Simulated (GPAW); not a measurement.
**Screening of a field by 1T-GeClBr monolayer**

Aim: the dipole that a field along the normal induces in 1T-GeClBr monolayer.

Main program and level: GPAW 26.7.0; GPAW, PAW setups; layer in a repeated cell with vacuum, relaxation of atoms and in-plane cell, in the first sound run; inputs show where later runs differ.

Most raw output is cut from this account.

## 1. Set-up

The cell holds 3 atoms: 1 Br, 1 Ge and 1 Cl. Its edges and angles: a = 3.164 Å, b = 3.164 Å, c = 16.684 Å, α = 90.0°, β = 90.0°, γ = 120.0°. Vacuum lies along c.

Structure file:

```cif
data_structure
_symmetry_space_group_name_H-M 'P 1'
_symmetry_Int_Tables_number 1
_cell_length_a 3.1636
_cell_length_b 3.1636
_cell_length_c 16.6845
_cell_angle_alpha 90.000
_cell_angle_beta 90.000
_cell_angle_gamma 120.000
_cell_volume 144.62
loop_
_atom_site_label
_atom_site_type_symbol
_atom_site_fract_x
_atom_site_fract_y
_atom_site_fract_z
_atom_site_occupancy
Br1 Br 0.66667 0.33333 0.41955 1
Ge2 Ge 0.00000 0.00000 0.50912 1
Cl3 Cl 0.33333 0.66667 0.58045 1
```

## 2. Relaxation

Forces are removed first; all later runs use this geometry.

Input file run.py:

```python
import json
import numpy as np
from ase import Atoms
from ase.filters import FrechetCellFilter
from ase.optimize import BFGS
from gpaw import GPAW, PW

slab = Atoms(
    ['Br', 'Ge', 'Cl'],
    positions=[
        [1.58182, 0.91326, 7.00000],
        [0.00000, 0.00000, 8.49445],
        [-0.00000, 1.82653, 9.68449]],
    cell=[[3.16364, 0.0, 0.0], [-1.58182, 2.73979, 0.0], [0.0, 0.0, 16.6845]],
    pbc=[True, True, True])

slab.calc = GPAW(mode=PW(600), xc='PBE', kpts={'size': (12, 12, 1), 'gamma': True},
                 occupations={'name': 'fermi-dirac', 'width': 0.05}, nbands='200%',
                 convergence={'density': 1e-05}, maxiter=200,
                 symmetry={'tolerance': 1e-3}, txt='slab.txt')
result = {}
# The in-plane cell is free; stress needs a cell that repeats along all three vectors
path = []
opt = BFGS(FrechetCellFilter(slab, mask=[1, 1, 0, 0, 0, 1]), maxstep=0.2)
opt.attach(lambda: path.append((slab.get_potential_energy(), slab.positions.tolist(), slab.get_forces().tolist())))
result['relaxed'] = bool(opt.run(fmax=0.02, steps=45))
result['path'] = path
result['cell'] = slab.cell.tolist()
print('in-plane lattice', slab.cell.cellpar().round(4)[[0, 1, 5]])
energy = slab.get_potential_energy()
fermi = slab.calc.get_fermi_level()
v = slab.calc.get_electrostatic_potential().mean((0, 1)) - fermi
n = slab.calc.get_pseudo_density().mean((0, 1))
L = slab.cell[2, 2]
z = np.arange(len(v)) * L / len(v)
low, high = slab.positions[:, 2].min(), slab.positions[:, 2].max()
below, above = np.interp([low - 4.8, high + 4.8], z, v)
slopes = [np.interp(x, z, np.gradient(v, z)) for x in (low - 4.8, high + 4.8)]
eps = np.array([[slab.calc.get_eigenvalues(k, s) for k in range(len(slab.calc.get_ibz_k_points()))]
                for s in range(slab.calc.get_number_of_spins())]) - fermi
top, bottom = eps[eps < 0].max(), eps[eps > 0].min()
dipole = slab.get_dipole_moment()[2]
print(f'energy {energy:.4f} eV, Fermi level {fermi:.4f} eV, dipole {dipole:.5f} e A')
print(f'potential 4.8 A off the faces, from the Fermi level: lower {below:.4f} eV, upper {above:.4f} eV')
print(f'slope of the potential there: lower {slopes[0]:.5f}, upper {slopes[1]:.5f} eV/A')
print(f'nearest levels on the mesh: {top:.4f} and {bottom:.4f} eV')
print('magnetic moment', round(slab.get_magnetic_moment(), 3))
result.update(energy=energy, fermi=fermi, dipole=dipole, below=below, above=above, slopes=slopes, edges=[top, bottom],
              z=z.tolist(), v=v.tolist(), n=n.tolist(), positions=slab.positions.tolist(),
              forces=slab.get_forces(apply_constraint=False).tolist(), moments=slab.get_magnetic_moments().tolist())
json.dump(result, open('result.json', 'w'))
```

Started as:

```
OMP_NUM_THREADS=1 OPENBLAS_NUM_THREADS=1 python run.py
```

Elapsed: 4.8 min, on 1 thread of Intel Xeon Platinum 8559C (Emerald Rapids), shared host; peak memory 0.45 GiB.

This step gave:

- dipole along the normal: -0.02921 e·Å
- levels nearest the Fermi level on the mesh: -1.235, 1.307 eV from the Fermi level

Table of electrostatic potential energy of an electron (without an applied field's), less the Fermi level, planar mean by z:

z (Å), electrostatic potential energy of an electron (without an applied field's), less the Fermi level, planar mean (eV) and a bar from the least value:
```
      0.0        5.6 ##############################
      0.5        5.6 ##############################
      1.0        5.6 ##############################
      1.5        5.6 ##############################
      2.0        5.6 ##############################
      2.5        5.5 ##############################
      3.0        5.5 ##############################
      3.5        5.5 ##############################
      4.0        5.5 ##############################
      4.5        5.5 ##############################
      5.0        5.4 #############################
      5.5        4.9 ############################
      6.0        2.5 ########################
      6.5       -5.9 ########
      7.0       -9.2 ##
      7.5       -2.0 ################
      8.0       -4.4 ###########
      8.5      -10.4 
      9.0       -3.8 ############
      9.5       -4.8 ###########
     10.0       -9.4 ##
     10.5        1.4 ######################
     11.0        4.9 #############################
     11.5        5.6 ##############################
     12.0        5.7 ##############################
     12.5        5.7 ##############################
     13.0        5.7 ##############################
     13.5        5.7 ##############################
     14.0        5.7 ##############################
     14.5        5.7 ##############################
     15.0        5.6 ##############################
     15.5        5.6 ##############################
     16.0        5.6 ##############################
     16.5        5.6 ##############################
```

Table of pseudo valence density, planar mean by z:

```
z (Å)  pseudo valence density, planar mean (e/Å³)
  3.0                                      1.2e-5
  3.5                                      6.1e-5
  4.0                                      2.9e-4
  4.5                                     0.00142
  5.0                                     0.00713
  5.5                                      0.0358
  6.0                                       0.153
  6.5                                       0.290
  7.0                                       0.301
  7.5                                       0.283
  8.0                                       0.232
  8.5                                      0.0213
  9.0                                       0.272
  9.5                                       0.372
 10.0                                       0.336
 10.5                                       0.226
 11.0                                      0.0533
 11.5                                     0.00970
 12.0                                     0.00178
 12.5                                      3.4e-4
 13.0                                      6.8e-5
 13.5                                      1.4e-5
```

The relaxation lowered the energy of the cell by 5.67 eV (energies extrapolated to zero smearing; the optimiser's log prints free energies). The largest force left on a free atom is 0.0037 eV/Å.

## 3. Plane waves, PBE

With the geometry fixed, the planar mean of the potential gives the vacuum level on each side.

This step: GPAW, PAW setups; slab in vacuum (GPAW 26.7.0).

The cell differs from the one that the last finished run ended in (c 16.684 → 17.076 Å).

Edit run.py of step 2 so:

```diff
@@ -3,4 +3,2 @@
 from ase import Atoms
-from ase.filters import FrechetCellFilter
-from ase.optimize import BFGS
 from gpaw import GPAW, PW
@@ -10,21 +8,14 @@
     positions=[
-        [1.58182, 0.91326, 7.00000],
-        [0.00000, 0.00000, 8.49445],
-        [-0.00000, 1.82653, 9.68449]],
-    cell=[[3.16364, 0.0, 0.0], [-1.58182, 2.73979, 0.0], [0.0, 0.0, 16.6845]],
-    pbc=[True, True, True])
+        [1.99614, 1.15247, 7.00000],
+        [-0.00000, 0.00000, 8.64695],
+        [-0.00000, 2.30495, 10.07576]],
+    cell=[[3.99229, -0.0, 0.0], [-1.99614, 3.45742, 0.0], [0.0, 0.0, 17.0758]],
+    pbc=[True, True, False])
 
-slab.calc = GPAW(mode=PW(600), xc='PBE', kpts={'size': (12, 12, 1), 'gamma': True},
+slab.calc = GPAW(mode=PW(400), xc='PBE', kpts={'size': (12, 12, 1), 'gamma': True},
                  occupations={'name': 'fermi-dirac', 'width': 0.05}, nbands='200%',
                  convergence={'density': 1e-05}, maxiter=200,
+                 poissonsolver={'dipolelayer': 'xy'},
                  symmetry={'tolerance': 1e-3}, txt='slab.txt')
 result = {}
-# The in-plane cell is free; stress needs a cell that repeats along all three vectors
-path = []
-opt = BFGS(FrechetCellFilter(slab, mask=[1, 1, 0, 0, 0, 1]), maxstep=0.2)
-opt.attach(lambda: path.append((slab.get_potential_energy(), slab.positions.tolist(), slab.get_forces().tolist())))
-result['relaxed'] = bool(opt.run(fmax=0.02, steps=45))
-result['path'] = path
-result['cell'] = slab.cell.tolist()
-print('in-plane lattice', slab.cell.cellpar().round(4)[[0, 1, 5]])
 energy = slab.get_potential_energy()
```

Run time: 10 s. Hardware: 1 thread; peak memory 0.21 GiB.

This step gave:

- dipole along the normal: -0.02119 e·Å
- levels nearest the Fermi level on the mesh: -1.601, 0.9413 eV from the Fermi level
- upper work function: 5.378 eV
- lower work function: 5.093 eV
- upper ionisation energy: 6.979 eV

Table of electrostatic potential energy of an electron (without an applied field's), less the Fermi level, planar mean by z:

```csv
z (Å),"electrostatic potential energy of an electron (without an applied field's), less the Fermi level, planar mean (eV)"
0,5.24
1,5.09
2,5.09
3,5.09
4,5.09
5,5.02
6,3.38
7,-10.7
8,-2.68
9,-6.74
10,-10.5
11,3.86
12,5.32
13,5.38
14,5.38
15,5.38
16,5.38
```

Pseudo valence density, planar mean against z:

```
z (Å)  pseudo valence density, planar mean (e/Å³)
 0.00                                      5.5e-7
 0.64                                           0
 1.07                                           0
 1.71                                           0
 2.35                                      2.0e-6
 2.99                                      5.4e-6
 3.42                                      2.4e-5
 4.06                                      2.0e-4
 4.70                                     0.00148
 5.34                                      0.0115
 5.76                                      0.0450
 6.40                                       0.237
 7.04                                       0.282
 7.47                                       0.320
 8.11                                       0.241
 8.75                                      0.0423
 9.39                                       0.309
 9.82                                       0.379
10.46                                       0.323
11.10                                      0.0676
11.53                                      0.0161
12.17                                     0.00184
12.81                                      2.2e-4
13.45                                      2.4e-5
13.87                                      4.0e-6
14.51                                      3.2e-6
15.15                                     -1.6e-6
15.80                                      1.4e-6
16.22                                      1.1e-6
16.86                                     -6.6e-7
```

The layer is gapped, so the Fermi level lies somewhere inside the gap, set by smearing and numerics, and these work functions are no property of the material; the band edges below the vacuum level are. The potential is flat to 1.5e-4 eV/Å where it is read, so the vacuum is wide enough.

## 4. Field on

A uniform field along the normal polarises the slab; the atoms stay fixed, so this is the electronic response alone.

Edit run.py of step 3 so:

```diff
@@ -4,2 +4,3 @@
 from gpaw import GPAW, PW
+from gpaw.external import ConstantElectricField
 
@@ -18,2 +19,3 @@
                  poissonsolver={'dipolelayer': 'xy'},
+                 external=ConstantElectricField(-0.2, [0, 0, 1]),
                  symmetry={'tolerance': 1e-3}, txt='slab.txt')
```

Run time: 26 s. Hardware: 1 thread; peak memory 0.36 GiB.

Numbers from this step:

| Property | Result |
| --- | --- |
| dipole along the normal | -0.09059 e·Å |
| levels nearest the Fermi level on the mesh | -1.513, 1.030 eV from the Fermi level |
| potential below the slab, the applied field's own ramp left out | 4.712 eV from the Fermi level |
| potential above the slab, the applied field's own ramp left out | 5.899 eV from the Fermi level |

The electrostatic potential energy of an electron (without an applied field's), less the Fermi level, planar mean by z:

```
z (Å)  electrostatic potential energy of an electron (without an applied field's), less the Fermi level, planar mean (eV)
    0                                                                                                                5.31
    1                                                                                                                4.71
    2                                                                                                                4.71
    3                                                                                                                4.71
    4                                                                                                                4.71
    5                                                                                                                4.65
    6                                                                                                                3.05
    7                                                                                                               -10.9
    8                                                                                                               -2.69
    9                                                                                                               -6.57
   10                                                                                                               -10.1
   11                                                                                                                4.34
   12                                                                                                                5.84
   13                                                                                                                5.90
   14                                                                                                                5.90
   15                                                                                                                5.90
   16                                                                                                                5.90
```

Force by atom:

```csv
atom,x (eV/Å),y (eV/Å),z (eV/Å),size
Br1,0.0000,0.0000,0.0297,0.0297
Ge2,0.0000,0.0000,-0.0736,0.0736
Cl3,0.0000,0.0000,0.0435,0.0435
```

The dipole is now -0.0906 e Å, against -0.021 in the run without a field.

## 5. In a field

Edit run.py of step 4 so:

```diff
@@ -19,3 +19,3 @@
                  poissonsolver={'dipolelayer': 'xy'},
-                 external=ConstantElectricField(-0.2, [0, 0, 1]),
+                 external=ConstantElectricField(-0.1, [0, 0, 1]),
                  symmetry={'tolerance': 1e-3}, txt='slab.txt')
```

Wall time 26 s (1 thread); peak memory 0.36 GiB.

This step gave:

```
dipole along the normal                                         : -0.05615 e·Å
levels nearest the Fermi level on the mesh                      : -1.503, 1.040 eV from the Fermi level
potential below the slab, the applied field's own ramp left out : 4.956 eV from the Fermi level
potential above the slab, the applied field's own ramp left out : 5.692 eV from the Fermi level
```

The electrostatic potential energy of an electron (without an applied field's), less the Fermi level, planar mean by z:

```
z (Å)  electrostatic potential energy of an electron (without an applied field's), less the Fermi level, planar mean (eV)
  0.0                                                                                                                5.32
  0.5                                                                                                                4.96
  1.0                                                                                                                4.96
  1.5                                                                                                                4.96
  2.0                                                                                                                4.96
  2.5                                                                                                                4.96
  3.0                                                                                                                4.96
  3.5                                                                                                                4.96
  4.0                                                                                                                4.95
  4.5                                                                                                                4.94
  5.0                                                                                                                4.89
  5.5                                                                                                                4.62
  6.0                                                                                                                3.27
  6.5                                                                                                               -2.56
  7.0                                                                                                               -10.7
  7.5                                                                                                               -4.34
  8.0                                                                                                               -2.63
  8.5                                                                                                               -9.77
  9.0                                                                                                               -6.60
  9.5                                                                                                               -2.91
 10.0                                                                                                               -10.2
 10.5                                                                                                               -1.98
 11.0                                                                                                                4.16
 11.5                                                                                                                5.40
 12.0                                                                                                                5.64
 12.5                                                                                                                5.68
 13.0                                                                                                                5.69
 13.5                                                                                                                5.69
 14.0                                                                                                                5.69
 14.5                                                                                                                5.69
 15.0                                                                                                                5.69
 15.5                                                                                                                5.69
 16.0                                                                                                                5.69
 16.5                                                                                                                5.69
```

The dipole is now -0.0562 e Å, against -0.021 in the run without a field.

## 6. Field on

Edit run.py of step 5 so:

```diff
@@ -19,3 +19,3 @@
                  poissonsolver={'dipolelayer': 'xy'},
-                 external=ConstantElectricField(-0.1, [0, 0, 1]),
+                 external=ConstantElectricField(-0.05, [0, 0, 1]),
                  symmetry={'tolerance': 1e-3}, txt='slab.txt')
```

The job ended after 26 s (1 thread; peak memory 0.36 GiB).

(Part 1 of 2 ends here.)

[Logs are printed without paths, hosts, clocks, repeated set-up lines and the standing remarks that a program may print on its own settings, such as how far it seeks lower states.]

[Hosts, paths, dates, database ids (printed as entryN), source tags and the programs' standing remarks are cut or masked in the printed files.]
